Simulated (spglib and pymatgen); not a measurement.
Simulated powder pattern, Fe Kα, λ = 1.93735 Å (kinematic, ideal powder, no thermal factors, no anomalous dispersion; the 14 strongest lines at most, above 1 %, up to 2θ = 90°):

```csv
2θ (°),I/Imax (%)
13.74,16
32.00,52
35.46,79
38.40,22
38.86,27
43.22,32
45.17,16
45.42,100
49.06,15
54.15,16
56.77,19
58.51,28
64.98,23
78.90,16
```

Task: Which structure gives this pattern?
A. Gd6WO12, R-3, hexagonal axes (No. 148), a = b = 9.9036 Å, c = 9.4735 Å, α = β = 90.00°, γ = 120.00°
B. Gd3FeO6, Cmc2₁ (No. 36), a = 8.9673 Å, b = 11.2575 Å, c = 5.4994 Å, α = β = γ = 90.00°
C. Gd3Se3N, Pnma (No. 62), a = 12.6526 Å, b = 4.0014 Å, c = 13.2257 Å, α = β = γ = 90.00°
D. Gd2Se2O, Pnma (No. 62), a = 16.1993 Å, b = 3.9646 Å, c = 7.0734 Å, α = β = γ = 90.00°

Result: D, Gd2Se2O, Pnma (No. 62), a = 16.1993 Å, b = 3.9646 Å, c = 7.0734 Å, α = β = γ = 90.00°

Other candidates: Gd3Se3N, DFT-relaxed, Materials Project mp-1193201; Gd3FeO6, DFT-relaxed, Materials Project mp-1189831; Gd6WO12, DFT-relaxed, Materials Project mp-753421.

Coordinates from mp-669388 of the Materials Project (computed, not measured). By spglib and pymatgen, symprec 0.01 Å.
